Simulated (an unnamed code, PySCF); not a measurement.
Mg4, SMILES [Mg]12[Mg]3[Mg]1[Mg]23 (connectivity only; charge and spin as stated), neutral, multiplicity 1. Atoms are numbered in the order given.

```xyz
4

Mg     1.0901     1.0901     1.0901
Mg    -1.0901     1.0901    -1.0901
Mg    -1.0901    -1.0901     1.0901
Mg     1.0901    -1.0901    -1.0901
```

Geometry optimised at PBE0-D3(BJ)/def2-TZVP.

Two levels are set side by side: PBE-D3(BJ)/def2-TZVP (unnamed code) and PBE0-D3(BJ)/def2-TZVP (unnamed code). Each level has its own optimised geometry; the coordinates shown are those of the second. Frequencies come from the Hessian of PySCF at each geometry. Differences are taken from unrounded values.

```json
[
 {"quantity": "mean bond length (Å)", "PBE0-D3(BJ)": "3.083"},
 {"quantity": "bond Mg1–Mg2 (Å)", "PBE0-D3(BJ)": "3.083"},
 {"quantity": "bond Mg1–Mg3 (Å)", "PBE0-D3(BJ)": "3.083"},
 {"quantity": "bond Mg1–Mg4 (Å)", "PBE0-D3(BJ)": "3.083"},
 {"quantity": "bond Mg2–Mg3 (Å)", "PBE0-D3(BJ)": "3.083"},
 {"quantity": "bond Mg2–Mg4 (Å)", "PBE0-D3(BJ)": "3.083"},
 {"quantity": "bond Mg3–Mg4 (Å)", "PBE0-D3(BJ)": "3.083"},
 {"quantity": "highest harmonic wavenumber (cm⁻¹)", "PBE0-D3(BJ)": "193"},
 {"quantity": "mean harmonic wavenumber (cm⁻¹)", "PBE0-D3(BJ)": "169"},
 {"quantity": "zero-point energy (kcal/mol)", "PBE0-D3(BJ)": "1.45"}
]
```

Q: What does PBE-D3(BJ) give, and how far is it from PBE0-D3(BJ)? (The exact figures need the calculation; the answer reports its results.)

A: 
```json
[
 {"quantity": "mean bond length (Å)", "PBE-D3(BJ)": "3.074", "PBE-D3(BJ) minus PBE0-D3(BJ)": "-0.010"},
 {"quantity": "bond Mg1–Mg2 (Å)", "PBE-D3(BJ)": "3.074", "PBE-D3(BJ) minus PBE0-D3(BJ)": "-0.010"},
 {"quantity": "bond Mg1–Mg3 (Å)", "PBE-D3(BJ)": "3.074", "PBE-D3(BJ) minus PBE0-D3(BJ)": "-0.010"},
 {"quantity": "bond Mg1–Mg4 (Å)", "PBE-D3(BJ)": "3.074", "PBE-D3(BJ) minus PBE0-D3(BJ)": "-0.010"},
 {"quantity": "bond Mg2–Mg3 (Å)", "PBE-D3(BJ)": "3.074", "PBE-D3(BJ) minus PBE0-D3(BJ)": "-0.010"},
 {"quantity": "bond Mg2–Mg4 (Å)", "PBE-D3(BJ)": "3.074", "PBE-D3(BJ) minus PBE0-D3(BJ)": "-0.010"},
 {"quantity": "bond Mg3–Mg4 (Å)", "PBE-D3(BJ)": "3.074", "PBE-D3(BJ) minus PBE0-D3(BJ)": "-0.010"},
 {"quantity": "highest harmonic wavenumber (cm⁻¹)", "PBE-D3(BJ)": "199", "PBE-D3(BJ) minus PBE0-D3(BJ)": "6"},
 {"quantity": "mean harmonic wavenumber (cm⁻¹)", "PBE-D3(BJ)": "169", "PBE-D3(BJ) minus PBE0-D3(BJ)": "1"},
 {"quantity": "zero-point energy (kcal/mol)", "PBE-D3(BJ)": "1.45", "PBE-D3(BJ) minus PBE0-D3(BJ)": "0.01"}
]
```
